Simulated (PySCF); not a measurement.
C$_{3}$H$_{8}$O, charge +1, doublet, geometry from GFN2-xTB (a state made from the parent by changing its charge; the spin is typed, not shown lowest); R2SCAN/cc-pVDZ (PySCF).

The PySCF input:
```python
from pyscf import gto, scf, dft

mol = gto.Mole()
mol.atom = '''
    C    -1.11686068    0.91448982   -0.18267305
    C    -0.00600462   -0.10553909   -0.23022074
    C     1.42178445    0.38014405    0.02525684
    O    -0.23004934   -1.29325109    0.38519967
    H    -0.85733112    1.80854267   -0.74313154
    H    -1.30269267    1.20090080    0.85824662
    H    -2.06150487    0.52287621   -0.56590955
    H     0.10248991   -0.34324818   -1.33571515
    H     1.48797609    0.65481127    1.08373012
    H     2.15372029   -0.41439145   -0.12331973
    H     1.67146351    1.23495232   -0.59517657
    H    -1.14724139   -1.45300350    0.66550005
'''
mol.basis = 'cc-pvdz'
mol.charge = 1
mol.spin = 1
mol.verbose = 4
mol.build()

mf = dft.UKS(mol)
mf.xc = 'r2scan'
mf.grids.atom_grid = (99, 590)
mf.grids.prune = None
mf.kernel()
```

Task: What does PySCF print? Leave out banner, timings and long lists.

Result: 
```
PySCF version 2.14.0

[INPUT] verbose = 4
[INPUT] num. atoms = 12
[INPUT] num. electrons = 33
[INPUT] charge = 1
[INPUT] spin (= nelec alpha-beta = 2S) = 1
[INPUT] symmetry False subgroup None
[INPUT] Mole.unit = angstrom
[INPUT] Symbol           X                Y                Z      unit          X                Y                Z       unit  Magmom
[INPUT]  1 C     -1.116860680000   0.914489820000  -0.182673050000 AA   -2.110560804495   1.728135303503  -0.345202034839 Bohr   0.0
[INPUT]  2 C     -0.006004620000  -0.105539090000  -0.230220740000 AA   -0.011347087282  -0.199439975536  -0.435054146795 Bohr   0.0
[INPUT]  3 C      1.421784450000   0.380144050000   0.025256840000 AA    2.686783218665   0.718368142383   0.047728510372 Bohr   0.0
[INPUT]  4 O     -0.230049340000  -1.293251090000   0.385199670000 AA   -0.434730247737  -2.443890370395   0.727921879573 Bohr   0.0
[INPUT]  5 H     -0.857331120000   1.808542670000  -0.743131540000 AA   -1.620121014867   3.417650330890  -1.404315085126 Bohr   0.0
[INPUT]  6 H     -1.302692670000   1.200900800000   0.858246620000 AA   -2.461732370778   2.269373614771   1.621851059134 Bohr   0.0
[INPUT]  7 H     -2.061504870000   0.522876210000  -0.565909550000 AA   -3.895679608757   0.988092833951  -1.069414060776 Bohr   0.0
[INPUT]  8 H      0.102489910000  -0.343248180000  -1.335715150000 AA    0.193677860431  -0.648645052955  -2.524135813932 Bohr   0.0
[INPUT]  9 H      1.487976090000   0.654811270000   1.083730120000 AA    2.811867290001   1.237413963579   2.047953119742 Bohr   0.0
[INPUT] 10 H      2.153720290000  -0.414391450000  -0.123319730000 AA    4.069941497019  -0.783086348861  -0.233040515455 Bohr   0.0
[INPUT] 11 H      1.671463510000   1.234952320000  -0.595176570000 AA    3.158608261104   2.333721661696  -1.124720713058 Bohr   0.0
[INPUT] 12 H     -1.147241390000  -1.453003500000   0.665500050000 AA   -2.167972025865  -2.745778673034   1.257612830384 Bohr   0.0

nuclear repulsion = 135.322875692365
number of shells = 44
number of NR pGTOs = 160
number of NR cGTOs = 96
basis = cc-pvdz
ecp = {}

******** <class 'pyscf.dft.uks.UKS'> ********
method = UKS
initial guess = minao
damping factor = 0
level_shift factor = 0
DIIS = <class 'pyscf.scf.diis.CDIIS'>
diis_start_cycle = 1
diis_space = 8
diis_damp = 0
SCF conv_tol = 1e-09
SCF conv_tol_grad = None
SCF max_cycles = 50
direct_scf = True
direct_scf_tol = 1e-13
number electrons alpha = 17  beta = 16
XC library pyscf.dft.libxc version 7.1.2
    S. Lehtola, C. Steigemann, M. J. T. Oliveira, and M. A. L. Marques,  SoftwareX 7, 1–5 (2018)
XC functionals = r2scan
    J. W. Furness, A. D. Kaplan, J. Ning, J. P. Perdew, and J. Sun,  J. Phys. Chem. Lett. 11, 8208–8215 (2020)
    J. W. Furness, A. D. Kaplan, J. Ning, J. P. Perdew, and J. Sun,  J. Phys. Chem. Lett. 11, 9248–9248 (2020)
    J. W. Furness, A. D. Kaplan, J. Ning, J. P. Perdew, and J. Sun,  J. Phys. Chem. Lett. 11, 8208–8215 (2020)
    J. W. Furness, A. D. Kaplan, J. Ning, J. P. Perdew, and J. Sun,  J. Phys. Chem. Lett. 11, 9248–9248 (2020)
radial grids:
    Treutler-Ahlrichs [JCP 102, 346 (1995); DOI:10.1063/1.469408] (M4) radial grids

becke partition: Becke, JCP 88, 2547 (1988); DOI:10.1063/1.454033
pruning grids: None
grids dens level: 3
symmetrized grids: False
atomic radii adjust function: <function treutler_atomic_radii_adjust>
User specified grid scheme (99, 590)
small_rho_cutoff = 0
Set gradient conv threshold to 3.16228e-05
tot grids = 700920
init E= -194.395120906676

cycle= 1 E= -193.833076100993  delta_E= 0.562  |g|= 0.378  |ddm|= 2.12
cycle= 2 E= -193.68045421365  delta_E= 0.153  |g|= 0.708  |ddm|= 0.755
cycle= 3 E= -193.873030864348  delta_E= -0.193  |g|= 0.209  |ddm|= 0.625
cycle= 4 E= -193.894824879492  delta_E= -0.0218  |g|= 0.051  |ddm|= 0.228
cycle= 5 E= -193.89602775729  delta_E= -0.0012  |g|= 0.0137  |ddm|= 0.0444
cycle= 6 E= -193.896117357522  delta_E= -8.96e-05  |g|= 0.00494  |ddm|= 0.0131
cycle= 7 E= -193.896130595058  delta_E= -1.32e-05  |g|= 0.00108  |ddm|= 0.00509
cycle= 8 E= -193.89613149404  delta_E= -8.99e-07  |g|= 0.00039  |ddm|= 0.00164
cycle= 9 E= -193.896131601047  delta_E= -1.07e-07  |g|= 0.000123  |ddm|= 0.000501
cycle= 10 E= -193.896131610446  delta_E= -9.4e-09  |g|= 6.42e-05  |ddm|= 0.000182
cycle= 11 E= -193.896131612608  delta_E= -2.16e-09  |g|= 2.42e-05  |ddm|= 7.52e-05
cycle= 12 E= -193.896131612928  delta_E= -3.2e-10  |g|= 9.33e-06  |ddm|= 3.05e-05
Extra cycle  E= -193.896131612904  delta_E= 2.42e-11  |g|= 1.22e-05  |ddm|= 2.02e-05
converged SCF energy = -193.896131612904  <S^2> = 0.75428107  2S+1 = 2.0042765
```
